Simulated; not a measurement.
**Sc on Cu(110): change of the work function**

How does Sc on the longbridge site change the work function of Cu(110) as the layer fills?

Calculated with an electronic-structure code; plane-wave DFT, r2SCAN, built-in PAW, in the first sound run; inputs show where later runs differ.

Most raw output is cut from this account.

### Step 1. Set-up

The cell holds 5 atoms: 5 Cu. Its edges and angles: a = 3.610 Å, b = 2.553 Å, c = 23.105 Å, α = 90.0°, β = 90.0°, γ = 90.0°. Vacuum lies along c.

### Step 2. The clean slab

The bare slab comes first, as the zero from which every change is counted. The two lowest layers are held at bulk places and the upper ones relax. The dipole correction removes the false field that a one-sided slab makes across the periodic vacuum, so each face gets a flat vacuum level of its own.

input.yaml reads:

```yaml
crystal:
  lattice:
    - [3.61, 0.0, 0.0]
    - [0.0, 2.5526554801, 0.0]
    - [0.0, 0.0, 23.1053109602]
  atoms:
    - { symbol: Cu, position: [0.0, 0.0, 0.3895208342] }
    - { symbol: Cu, position: [0.5, 0.5, 0.4447604171] }
    - { symbol: Cu, position: [0.0, 0.0, 0.5] }
    - { symbol: Cu, position: [0.5, 0.5, 0.5552395829] }
    - { symbol: Cu, position: [0.0, 0.0, 0.6104791658] }
kpoints:
  mp_grid: { grid: [8, 12, 1] }
hamiltonian:
  xc: r2scan
scf:
  occupations: { method: fermi_dirac, width: 0.1 }
  convergence: { dr2_threshold: 1.0e-08 }
efield:
  axis: 3
  dipole_correction: true
  ramp_position: 0.97
  ramp_width: 0.06
relax:
  f_tol: 0.02
  max_steps: 60
  constraints: [{ sites: [0, 1] }]
output:
  write_potential: true
  write_density: true
  volumetric_format: npy
```

Launch:

```bash
$ dft run input.yaml --threads 4 --pin off --max-ram 12288MiB --backend cpu --events-out ev --progress --plain --runs-dir out
```

The job ended after 2.3 min (4 threads of Arm Neoverse V1, shared host; peak memory 1.2 GiB; 8.9 min of CPU time).

Relaxation path:

| step | energy less that of the first step (eV) | largest force component (eV/Å) |
| --- | --- | --- |
| 1 | 0.0000 | 0.6453 |
| 2 | -0.0370 | 0.4051 |
| 3 | -0.0590 | 0.0598 |
| 4 | -0.0594 | 0.0043 |

The run keeps the 4 symmetry operations that it works with, so distortions that break them were not tested.

The atoms that moved most (Å):

| atom | dx | dy | dz | length |
| --- | --- | --- | --- | --- |
| Cu5 | 0.000 | 0.000 | -0.184 | 0.184 |
| Cu3 | 0.000 | 0.000 | -0.062 | 0.062 |
| Cu4 | 0.000 | 0.000 | -0.018 | 0.018 |

Numbers from this step:

- energy at zero smearing: -33154.0201 eV
- work function, upper face: 4.409 eV
- work function, lower face: 4.316 eV
- dipole along the normal: -0.004742 e·Å
- step between the vacuum levels: 0.09312 eV

Running mean over 1.276 Å of the planar mean; the ramp of the sawtooth is left out. The electron's electrostatic potential energy less the Fermi level by z:

z (Å), electron's electrostatic potential energy less the Fermi level (eV) and a bar from the least value:
```
      3.0       4.32 ##############################
      3.5       4.32 ##############################
      4.0       4.32 ##############################
      4.5       4.32 ##############################
      5.0       4.31 ##############################
      5.5       4.31 ##############################
      6.0       4.30 ##############################
      6.5       4.25 ##############################
      7.0       4.08 #############################
      7.5       3.48 ############################
      8.0       0.96 #######################
      8.5      -3.73 #############
      9.0      -7.35 #####
      9.5      -8.31 ###
     10.0      -8.61 ###
     10.5      -9.07 ##
     11.0      -9.22 #
     11.5      -8.77 ##
     12.0      -8.32 ###
     12.5      -8.57 ###
     13.0      -9.70 
     13.5      -9.81 
     14.0      -7.69 ####
     14.5      -3.04 ##############
     15.0       1.64 ########################
     15.5       3.73 #############################
     16.0       4.22 ##############################
     16.5       4.36 ##############################
     17.0       4.39 ##############################
     17.5       4.40 ##############################
     18.0       4.41 ##############################
     18.5       4.41 ##############################
     19.0       4.41 ##############################
     19.5       4.41 ##############################
     20.0       4.41 ##############################
```

The relaxation took 4 steps and lowered the energy by 0.059 eV; the largest force on the free atoms ends at 0.0043 eV/Å.

The work function of the upper face is 4.41 eV.

### Step 3. Adsorbate added, k-mesh 4×6×1, coverage 0.25 ML

System of this step: Sc/Cu(110). The cell holds 21 atoms: 20 Cu and 1 Sc. Cell: a = 7.220 Å, b = 5.105 Å, c = 25.528 Å, α = 90.0°, β = 90.0°, γ = 90.0°. Vacuum lies along c.

The clean slab as it ended is repeated in the plane and the adsorbate is set on one face; the cell's size fixes the coverage, and the k-mesh shrinks with it to keep the sampling density about even. Adsorbate and upper layers relax, since the dipole depends on the height.

input.yaml reads:

```yaml
crystal:
  lattice:
    - [7.22, 0.0, 0.0]
    - [0.0, 5.1053109602, 0.0]
    - [0.0, 0.0, 25.5283906317]
  atoms:
    - { symbol: Cu, position: [0.0, 0.0, 0.3525486636] }
    - { symbol: Cu, position: [0.25, 0.25, 0.4025450679] }
    - { symbol: Cu, position: [0.0, 0.0, 0.4501097593] }
    - { symbol: Cu, position: [0.25, 0.25, 0.5018409027] }
    - { symbol: Cu, position: [0.0, 0.0, 0.545323978] }
    - { symbol: Cu, position: [0.0, 0.5, 0.3525486636] }
    - { symbol: Cu, position: [0.25, 0.75, 0.4025450679] }
    - { symbol: Cu, position: [0.0, 0.5, 0.4501097593] }
    - { symbol: Cu, position: [0.25, 0.75, 0.5018409027] }
    - { symbol: Cu, position: [0.0, 0.5, 0.545323978] }
    - { symbol: Cu, position: [0.5, 0.0, 0.3525486636] }
    - { symbol: Cu, position: [0.75, 0.25, 0.4025450679] }
    - { symbol: Cu, position: [0.5, 0.0, 0.4501097593] }
    - { symbol: Cu, position: [0.75, 0.25, 0.5018409027] }
    - { symbol: Cu, position: [0.5, 0.0, 0.545323978] }
    - { symbol: Cu, position: [0.5, 0.5, 0.3525486636] }
    - { symbol: Cu, position: [0.75, 0.75, 0.4025450679] }
    - { symbol: Cu, position: [0.5, 0.5, 0.4501097593] }
    - { symbol: Cu, position: [0.75, 0.75, 0.5018409027] }
    - { symbol: Cu, position: [0.5, 0.5, 0.545323978] }
    - { symbol: Sc, position: [0.25, 0.0, 0.6474513364] }
kpoints:
  mp_grid: { grid: [4, 6, 1] }
hamiltonian:
  xc: r2scan
scf:
  occupations: { method: fermi_dirac, width: 0.1 }
  convergence: { dr2_threshold: 1.0e-08 }
efield:
  axis: 3
  dipole_correction: true
  ramp_position: 0.97
  ramp_width: 0.06
relax:
  f_tol: 0.02
  max_steps: 60
  constraints: [{ sites: [0, 1, 5, 6, 10, 11, 15, 16] }]
output:
  bader: true
  dos: { projected: true, e_range: [-8, 4] }
  write_potential: true
  write_density: true
  volumetric_format: npy
  elf: true
```

Elapsed: 47 min, on 4 threads; peak memory 8.9 GiB; 3.1 h of CPU time.

Step by step:

| step | energy less that of the first step (eV) | largest force component (eV/Å) |
| --- | --- | --- |
| 1 | 0.0000 | 2.0648 |
| 2 | -0.4516 | 2.2108 |
| 3 | -0.9370 | 2.1870 |
| 4 | -1.3726 | 1.9080 |
| 5 | -1.7246 | 1.4024 |
| 6 | -2.0407 | 1.0399 |
| 7 | -2.2496 | 0.4596 |
| 8 | -2.2924 | 0.0326 |
| 9 | -2.2926 | 0.0026 |

The run keeps the 4 symmetry operations that it works with, so distortions that break them were not tested.

The atoms that moved most (Å):

| atom | dx | dy | dz | length |
| --- | --- | --- | --- | --- |
| Sc21 | 0.000 | 0.000 | -1.307 | 1.307 |
| Cu5 | -0.244 | 0.000 | -0.024 | 0.245 |
| Cu15 | 0.244 | 0.000 | -0.024 | 0.245 |
| Cu10 | 0.083 | 0.000 | 0.123 | 0.148 |
| Cu20 | -0.083 | 0.000 | 0.123 | 0.148 |
| Cu19 | 0.000 | -0.078 | -0.072 | 0.106 |
| Cu14 | 0.000 | 0.078 | -0.072 | 0.106 |
| Cu8 | 0.040 | 0.000 | 0.020 | 0.045 |

Final coordinates:

```cif
data_structure
_symmetry_space_group_name_H-M 'P 1'
_symmetry_Int_Tables_number 1
_cell_length_a 7.2200
_cell_length_b 5.1053
_cell_length_c 25.5284
_cell_angle_alpha 90.000
_cell_angle_beta 90.000
_cell_angle_gamma 90.000
_cell_volume 940.99
loop_
_atom_site_label
_atom_site_type_symbol
_atom_site_fract_x
_atom_site_fract_y
_atom_site_fract_z
_atom_site_occupancy
Cu1 Cu 0.00000 0.00000 0.35255 1
Cu2 Cu 0.25000 0.25000 0.40255 1
Cu3 Cu 0.99967 0.00000 0.44954 1
Cu4 Cu 0.25000 0.24566 0.50289 1
Cu5 Cu 0.96626 0.00000 0.54438 1
Cu6 Cu 0.00000 0.50000 0.35255 1
Cu7 Cu 0.25000 0.75000 0.40255 1
Cu8 Cu 0.00554 0.50000 0.45090 1
Cu9 Cu 0.25000 0.75434 0.50289 1
Cu10 Cu 0.01150 0.50000 0.55014 1
Cu11 Cu 0.50000 0.00000 0.35255 1
Cu12 Cu 0.75000 0.25000 0.40255 1
Cu13 Cu 0.50033 0.00000 0.44954 1
Cu14 Cu 0.75000 0.26526 0.49903 1
Cu15 Cu 0.53374 0.00000 0.54438 1
Cu16 Cu 0.50000 0.50000 0.35255 1
Cu17 Cu 0.75000 0.75000 0.40255 1
Cu18 Cu 0.49446 0.50000 0.45090 1
Cu19 Cu 0.75000 0.73474 0.49903 1
Cu20 Cu 0.48850 0.50000 0.55014 1
Sc21 Sc 0.25000 0.00000 0.59624 1
```

This step gave:

```yaml
energy_at_zero_smearing: -134756.6891 eV
work_function_upper_face: 2.740 eV
work_function_lower_face: 4.318 eV
dipole_along_the_normal: 0.3216 e·Å
step_between_the_vacuum_levels: -1.579 eV
```

Running mean over 1.276 Å of the planar mean; the ramp of the sawtooth is left out. The electron's electrostatic potential energy less the Fermi level by z:

| z (Å) | electron's electrostatic potential energy less the Fermi level (eV) |
| --- | --- |
| 3.5 | 4.32 |
| 4.0 | 4.32 |
| 4.5 | 4.32 |
| 5.0 | 4.32 |
| 5.5 | 4.31 |
| 6.0 | 4.30 |
| 6.5 | 4.25 |
| 7.0 | 4.08 |
| 7.5 | 3.47 |
| 8.0 | 0.975 |
| 8.5 | -3.72 |
| 9.0 | -7.29 |
| 9.5 | -8.27 |
| 10.0 | -8.57 |
| 10.5 | -9.02 |
| 11.0 | -9.18 |
| 11.5 | -8.83 |
| 12.0 | -8.53 |
| 12.5 | -8.66 |
| 13.0 | -9.30 |
| 13.5 | -9.43 |
| 14.0 | -8.36 |
| 14.5 | -5.54 |
| 15.0 | -2.29 |
| 15.5 | -0.268 |
| 16.0 | 1.11 |
| 16.5 | 2.10 |
| 17.0 | 2.50 |
| 17.5 | 2.65 |
| 18.0 | 2.70 |
| 18.5 | 2.73 |
| 19.0 | 2.73 |
| 19.5 | 2.74 |
| 20.0 | 2.74 |
| 20.5 | 2.74 |
| 21.0 | 2.74 |
| 21.5 | 2.74 |
| 22.0 | 2.74 |

The density of states has structure finer than the step of the table below, so its rows give means over 0.25 eV, whole bins alone (the curve runs from -8 to 1.98 eV). Peaks (eV: height): -3.040: 107, -2.980: 104, -2.830: 84.1, -2.080: 94.6, -1.890: 88.1, -1.740: 109, -1.680: 113.

Table of density of states by energy, zero at the Fermi level; means over each step:

| energy (eV) | density of states (states/eV a cell) |
| --- | --- |
| -7.75 | 1.63 |
| -7.50 | 1.95 |
| -7.25 | 2.44 |
| -7.00 | 2.18 |
| -6.75 | 2.55 |
| -6.50 | 4.33 |
| -6.25 | 5.23 |
| -6.00 | 3.79 |
| -5.75 | 3.93 |
| -5.50 | 6.78 |
| -5.25 | 7.10 |
| -5.00 | 16.8 |
| -4.75 | 23.6 |
| -4.50 | 28.8 |
| -4.25 | 42.9 |
| -4.00 | 40.1 |
| -3.75 | 41.5 |
| -3.50 | 50.5 |
| -3.25 | 57.7 |
| -3.00 | 81.1 |
| -2.75 | 61.1 |
| -2.50 | 64.4 |
| -2.25 | 78.2 |
| -2.00 | 83.0 |
| -1.75 | 91.0 |
| -1.50 | 38.7 |
| -1.25 | 12.9 |
| -1.00 | 5.34 |
| -0.75 | 7.58 |
| -0.50 | 7.29 |
| -0.25 | 9.76 |
| 0.00 | 9.44 |
| 0.25 | 5.85 |
| 0.50 | 9.35 |
| 0.75 | 13.4 |
| 1.00 | 12.6 |
| 1.25 | 12.4 |
| 1.50 | 6.46 |
| 1.75 | 10.9 |

Projected DOS per atom over height of the atomic layer and energy from the Fermi level. Layers: Cu4 Cu4 Cu4 Cu4 Cu4 Sc from below.

Ten even steps from '_' (0.02 states/eV) to '@' (6.24 states/eV), each cell a mean:
```
__________==
__________##
__________%%
__________--
__________::
__________..
____________
==::::....__
@@++++++**__
##==++==**__
++++++==++__
--++==++++__
::==::--==__
..----==--__
__..--::..__
____....____
____________
____________
____________
____________
____________
____________
```
Columns: height of the atomic layer (Å) from 9 to 15.2; rows upwards: energy from the Fermi level (eV) from -7.96 to 1.95.

ELF in the ca plane at fractional y = 0.000, with atoms of Cu and Sc within 0.2 Å of it. It is the smooth field of the valence electrons, not physical close to the nuclei.

Ten even steps from '0' (0.00) to '9' (0.88), each cell a mean:
```
00011376322137522226962234321000000000000000
00011122223222212223532223211000000000000000
00011112233321123321211121100000000000000000
00011122332222223332222111000000000000000000
00011223322222222333332110000000000000000000
00011122332322223332222111000000000000000000
00011112233221123321211122100000000000000000
00011122223222212223532223211000000000000000
00011376322137622226962234321000000000000000
00011388322149722224642344321100000000000000
00011244222124322222222221111100000000000000
00011112223222112332222332000010000000000000
00011112333322223334315777300011000000000000
00001223322222222233227437610011000000000000
00001223322222222233227437610011000000000000
00011112333322223334315777300011000000000000
00011112223212112332222232000010000000000000
00011244222124322222222221111100000000000000
00011398322249722224642344321100000000000000
```
Columns run along c (16.0 Å, from fractional 0.26 to 0.89 of the cell), rows up along a (7.2 Å). Atoms in or near the plane, at fractional coordinates: Cu at (0.35, 0.00), Cu at (0.45, 0.00), Cu at (0.54, 0.97), Cu at (0.35, 0.50), Cu at (0.45, 0.50), Cu at (0.54, 0.53), Sc at (0.60, 0.25).

Valence density in the ca plane at fractional y = 0.000, with atoms of Cu and Sc within 0.2 Å of it. It is the smooth field of the valence electrons, not physical close to the nuclei.

Ten steps, logarithmic in the rise over the least value, from '0' (0 e/Å³) to '9' (55 e/Å³), each cell a mean:
```
00001488410258731138972000000000000000000000
00000233200123310025751000000000000000000000
00000001000001000012210000000000000000000000
00000000000000000000000000000000000000000000
00000000000000000000000000000000000000000000
00000000000000000000000000000000000000000000
00000001000001100012210000000000000000000000
00000243200124310025751000000000000000000000
00001588410258731138972000000000000000000000
00001599510269841126862000000000000000000000
00001366310146520012321000000000000000000000
00000122100012110000111110000000000000000000
00000000000000000000012442100000000000000000
00000000000000000000014554100000000000000000
00000000000000000000014554100000000000000000
00000000000000000000012442000000000000000000
00000121100012110000111110000000000000000000
00001366310146520012321000000000000000000000
00001599510269841126862000000000000000000000
```
Columns run along c (16.0 Å, from fractional 0.26 to 0.89 of the cell), rows up along a (7.2 Å). Atoms in or near the plane, at fractional coordinates: Cu at (0.35, 0.00), Cu at (0.45, 0.00), Cu at (0.54, 0.97), Cu at (0.35, 0.50), Cu at (0.45, 0.50), Cu at (0.54, 0.53), Sc at (0.60, 0.25).

Electrostatic potential energy in the ca plane at fractional y = 0.000, with atoms of Cu and Sc within 0.2 Å of it. With pseudopotentials it is smooth inside the atoms' cores, unlike the true potential.

Values in eV, 10 rows by 16 columns, each cell a mean:
```
  5  -4 -38  -6 -25 -25 -12 -47  -5   5   5   5   5   5   5   5
  6   4   1   3   1   2   1  -8   4   6   6   5   5   5   5   5
  6   6   5   2   3   4   3   4   6   6   6   5   5   5   5   5
  6   3  -6   2  -3  -3  -2 -20   2   6   6   5   5   5   5   5
  5  -7 -46  -9 -32 -32 -13 -50  -6   5   5   5   5   5   5   5
  5  -4 -38  -6 -25 -25  -2 -23  -4   1   3   4   5   5   5   5
  6   4   1   3   1   2   3  -1 -27 -15   1   4   5   5   5   5
  6   6   5   2   3   4   2  -3 -46 -27   0   4   5   5   5   5
  6   3  -6   2  -3  -3   3  -2 -17  -9   2   4   5   5   5   5
  5  -7 -46  -9 -31 -32  -6 -35  -4   2   4   5   5   5   5   5
```
Columns run along c (16.0 Å, from fractional 0.26 to 0.89 of the cell; values clipped at the 3rd and 97th percentile), rows up along a (7.2 Å). Atoms in or near the plane, at fractional coordinates: Cu at (0.35, 0.00), Cu at (0.45, 0.00), Cu at (0.54, 0.97), Cu at (0.35, 0.50), Cu at (0.45, 0.50), Cu at (0.54, 0.53), Sc at (0.60, 0.25).

The relaxation took 9 steps and lowered the energy by 2.3 eV; the largest force on the free atoms ends at 0.0026 eV/Å.

By hand: a sheet of dipoles makes a step −p/(ε₀A) in the electron's potential. With e/ε₀ = 180.95 V·Å, p = 0.3216 e·Å and A = 36.86 Å², that is −180.95 × (0.3216) / 36.86 = -1.579 eV, and the two vacuum levels of the run differ by -1.579 eV.

The covered face has 2.74 eV, -1.67 eV against the clean one; the bare back face has moved by +0.00 eV, a measure of how thin the slab is.

### Step 4. The covered slab, k-mesh 4×6×1, coverage 0.5 ML

System of this step: Sc/Cu(110). The cell holds 22 atoms: 20 Cu and 2 Sc. Cell: a = 7.220 Å, b = 5.105 Å, c = 25.528 Å, α = 90.0°, β = 90.0°, γ = 90.0°. Vacuum lies along c.

Another coverage, to see how the dipoles act on each other as their distance changes.

input.yaml, as its differences from that of step 3:

```diff
@@ -27,2 +27,3 @@
     - { symbol: Sc, position: [0.25, 0.0, 0.6474513364] }
+    - { symbol: Sc, position: [0.75, 0.5, 0.6474513364] }
 kpoints:
@@ -49,2 +50 @@
   volumetric_format: npy
-  elf: true
```

Run time: 48 min. Hardware: 4 threads; peak memory 9.2 GiB.

Step by step:

| step | energy less that of the first step (eV) | largest force component (eV/Å) |
| --- | --- | --- |
| 1 | 0.0000 | 1.7785 |
| 2 | -0.8219 | 1.8829 |
| 3 | -1.7027 | 1.8214 |
| 4 | -2.4611 | 1.4653 |
| 5 | -3.0090 | 0.8909 |
| 6 | -3.5102 | 0.7082 |
| 7 | -3.9318 | 0.3805 |
| 8 | -4.0943 | 0.3497 |
| 9 | -4.1305 | 0.0290 |
| 10 | -4.1309 | 0.0056 |

The run keeps the 8 symmetry operations that it works with, so distortions that break them were not tested.

The atoms that moved most (Å):

| atom | dx | dy | dz | length |
| --- | --- | --- | --- | --- |
| Sc21 | 0.000 | 0.000 | -1.348 | 1.348 |
| Sc22 | 0.000 | 0.000 | -1.348 | 1.348 |
| Cu5 | -0.507 | 0.000 | 0.317 | 0.598 |
| Cu10 | 0.507 | 0.000 | 0.317 | 0.598 |
| Cu15 | 0.507 | 0.000 | 0.317 | 0.598 |
| Cu20 | -0.507 | 0.000 | 0.317 | 0.598 |
| Cu4 | 0.000 | -0.072 | -0.076 | 0.105 |
| Cu9 | 0.000 | 0.072 | -0.076 | 0.105 |

Final coordinates:

```xyz
22
Lattice="7.2200 0.0000 0.0000 0.0000 5.1053 0.0000 0.0000 0.0000 25.5284" Properties=species:S:1:pos:R:3
Cu    0.0000    0.0000    9.0000
Cu    1.8050    1.2763   10.2763
Cu   -0.0324    0.0000   11.5472
Cu    1.8050    1.2041   12.7350
Cu   -0.5068    0.0000   14.2385
Cu    0.0000    2.5527    9.0000
Cu    1.8050    3.8290   10.2763
Cu    0.0324    2.5527   11.5472
Cu    1.8050    3.9012   12.7350
Cu    0.5068    2.5527   14.2385
Cu    3.6100    0.0000    9.0000
Cu    5.4150    1.2763   10.2763
Cu    3.6424    0.0000   11.5472
Cu    5.4150    1.3486   12.7350
Cu    4.1168    0.0000   14.2385
Cu    3.6100    2.5527    9.0000
Cu    5.4150    3.8290   10.2763
Cu    3.5776    2.5527   11.5472
Cu    5.4150    3.7567   12.7350
Cu    3.1032    2.5527   14.2385
Sc    1.8050    0.0000   15.1803
Sc    5.4150    2.5527   15.1803
```

This step gave:

```
energy at zero smearing        : -136898.3394 eV
work function, upper face      : 2.695 eV
work function, lower face      : 4.473 eV
dipole along the normal        : 0.3622 e·Å
step between the vacuum levels : -1.778 eV
```

The density of states has structure finer than the step of the table below, so its rows give means over 0.25 eV, whole bins alone (the curve runs from -8 to 1.98 eV). Peaks (eV: height): -3.190: 125, -2.980: 107, -2.800: 108, -2.590: 106, -2.380: 105, -1.830: 111, -1.680: 125.

The density of states by energy, zero at the Fermi level; means over each step:

| energy (eV) | density of states (states/eV a cell) |
| --- | --- |
| -7.75 | 1.61 |
| -7.50 | 2.02 |
| -7.25 | 2.70 |
| -7.00 | 2.21 |
| -6.75 | 2.89 |
| -6.50 | 4.30 |
| -6.25 | 5.27 |
| -6.00 | 3.97 |
| -5.75 | 3.29 |
| -5.50 | 7.30 |
| -5.25 | 6.03 |
| -5.00 | 19.3 |
| -4.75 | 25.8 |
| -4.50 | 27.7 |
| -4.25 | 45.1 |
| -4.00 | 41.1 |
| -3.75 | 46.0 |
| -3.50 | 61.9 |
| -3.25 | 65.3 |
| -3.00 | 74.9 |
| -2.75 | 68.7 |
| -2.50 | 71.1 |
| -2.25 | 72.8 |
| -2.00 | 65.4 |
| -1.75 | 81.2 |
| -1.50 | 35.1 |
| -1.25 | 9.15 |
| -1.00 | 8.52 |
| -0.75 | 8.16 |
| -0.50 | 10.0 |
| -0.25 | 8.84 |
| 0.00 | 9.62 |
| 0.25 | 10.2 |
| 0.50 | 10.9 |
| 0.75 | 12.7 |
| 1.00 | 4.65 |
| 1.25 | 17.6 |
| 1.50 | 17.6 |
| 1.75 | 11.0 |

Projected DOS per atom over height of the atomic layer and energy from the Fermi level. Layers: Cu4 Cu4 Cu4 Cu4 Cu4 Sc2 from below.

Ten even steps from '0' (0.02 states/eV) to '9' (6.68 states/eV), each cell a mean:
```
000005
000008
000003
000003
000001
000001
000000
421000
955410
654550
445480
354460
142350
133430
012310
001110
000000
000000
000000
000000
000000
000000
```
Columns: height of the atomic layer (Å) from 9 to 15.2 (not evenly spaced); rows upwards: energy from the Fermi level (eV) from -7.96 to 1.95.

The relaxation took 10 steps and lowered the energy by 4.1 eV; the largest force on the free atoms ends at 0.0056 eV/Å.

The covered face has 2.69 eV, -1.71 eV against the clean one; the bare back face has moved by +0.16 eV, a measure of how thin the slab is.

(Continued in part 2 of 2.)

[Logs are printed without paths, hosts, clocks, repeated set-up lines and the standing remarks that a program may print on its own settings, such as how far it seeks lower states.]

[Hosts, paths, dates, database ids (printed as entryN), source tags and the programs' standing remarks are cut or masked in the printed files.]

[Maps of the electrostatic potential energy from the program leave out the sawtooth potential of an applied field or a dipole correction, so their vacuum need not be flat; planar profiles and work functions include it.]

[The density of states shown here was stored with 400 of the rows of the run's finer table, so its peaks can read low, often by over a quarter, or be missed, and its means over a window can be off by a tenth or more.]
